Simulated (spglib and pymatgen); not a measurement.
**CaMgPd in Pnma**

Space group Pnma (No. 62); a = 7.326 Å, b = 4.322 Å, c = 8.486 Å, α = 90.00°, β = 90.00°, γ = 90.00°

| atom | site | symmetry | x | y | z |
|---|---|---|---|---|---|
| Ca | 4c | .m. | 0.0298 | 0.2500 | 0.6758 |
| Mg | 4c | .m. | 0.1391 | 0.2500 | 0.0610 |
| Pd | 4c | .m. | 0.2714 | 0.2500 | 0.3749 |

In the conventional cell, repeated periodically, the Pd atom at (0.2714, 0.2500, 0.3749) of the first cell is removed; no atom relaxes.

What space group results, and how do the sites split?

Monoclinic, point group m (order 2, from 8), Pearson symbol mP11. Geometry alone; nothing is said of energy. Sites in one of the equivalent settings:

Space group Pm (No. 6); a = 7.3259 Å, b = 4.3217 Å, c = 8.4862 Å, α = β = γ = 90.00°

| atom | site | symmetry | x | y | z |
|---|---|---|---|---|---|
| Ca | 1a | m | 0.0298 | 0.0000 | 0.6758 |
| Ca | 1b | m | 0.9702 | 0.5000 | 0.3242 |
| Ca | 1b | m | 0.4702 | 0.5000 | 0.1758 |
| Ca | 1a | m | 0.5298 | 0.0000 | 0.8242 |
| Mg | 1a | m | 0.1391 | 0.0000 | 0.0610 |
| Mg | 1b | m | 0.8610 | 0.5000 | 0.9390 |
| Mg | 1b | m | 0.3610 | 0.5000 | 0.5610 |
| Mg | 1a | m | 0.6391 | 0.0000 | 0.4390 |
| Pd | 1b | m | 0.7286 | 0.5000 | 0.6251 |
| Pd | 1b | m | 0.2286 | 0.5000 | 0.8749 |
| Pd | 1a | m | 0.7714 | 0.0000 | 0.1251 |

The structure is the DFT-relaxed one (GGA, GGA+U or r2SCAN) of Materials Project entry mp-1102662. By spglib and pymatgen, symprec 0.01 Å.
